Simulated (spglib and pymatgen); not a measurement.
## KPrTe2 structure problem

Space group R-3m, hexagonal axes (No. 166); a = b = 4.653 Å, c = 24.559 Å, α = β = 90.00°, γ = 120.00°

```
atom  site  symmetry       x       y       z
----  ----  --------  ------  ------  ------
K       3b       -3m  0.0000  0.0000  0.5000
Pr      3a       -3m  0.0000  0.0000  0.0000
Te      6c        3m  0.0000  0.0000  0.2609
```

Task: List the spots of the zero-order Laue zone for the beam along [211].

Result: one of each Friedel pair, out to 0.75 1/Å (kinematic intensities, thin crystal, no double diffraction; above 0.5 % of the strongest):

```json
[
 {"hkl": "1 -1 -1", "g (1/Å)": "0.251", "d (Å)": "3.977", "I (%)": "3.6"},
 {"hkl": "0 1 -1", "g (1/Å)": "0.251", "d (Å)": "3.977", "I (%)": "3.6"},
 {"hkl": "1 0 -2", "g (1/Å)": "0.261", "d (Å)": "3.829", "I (%)": "1.2"},
 {"hkl": "1 -2 0", "g (1/Å)": "0.430", "d (Å)": "2.327", "I (%)": "100"},
 {"hkl": "2 -1 -3", "g (1/Å)": "0.447", "d (Å)": "2.238", "I (%)": "7.2"},
 {"hkl": "1 1 -3", "g (1/Å)": "0.447", "d (Å)": "2.238", "I (%)": "7.2"},
 {"hkl": "2 -2 -2", "g (1/Å)": "0.503", "d (Å)": "1.988", "I (%)": "0.8"},
 {"hkl": "0 2 -2", "g (1/Å)": "0.503", "d (Å)": "1.988", "I (%)": "0.8"},
 {"hkl": "2 0 -4", "g (1/Å)": "0.522", "d (Å)": "1.914", "I (%)": "67"},
 {"hkl": "2 -3 -1", "g (1/Å)": "0.658", "d (Å)": "1.520", "I (%)": "0.8"},
 {"hkl": "1 -3 1", "g (1/Å)": "0.658", "d (Å)": "1.520", "I (%)": "0.8"},
 {"hkl": "3 -2 -4", "g (1/Å)": "0.676", "d (Å)": "1.478", "I (%)": "39"},
 {"hkl": "1 2 -4", "g (1/Å)": "0.676", "d (Å)": "1.478", "I (%)": "39"},
 {"hkl": "3 -3 -3", "g (1/Å)": "0.754", "d (Å)": "1.326", "I (%)": "2.6"},
 {"hkl": "0 3 -3", "g (1/Å)": "0.754", "d (Å)": "1.326", "I (%)": "2.6"}
]
```

Coordinates from mp-5273 of the Materials Project (computed, not measured). (spglib and pymatgen; tolerance 0.01 Å.)
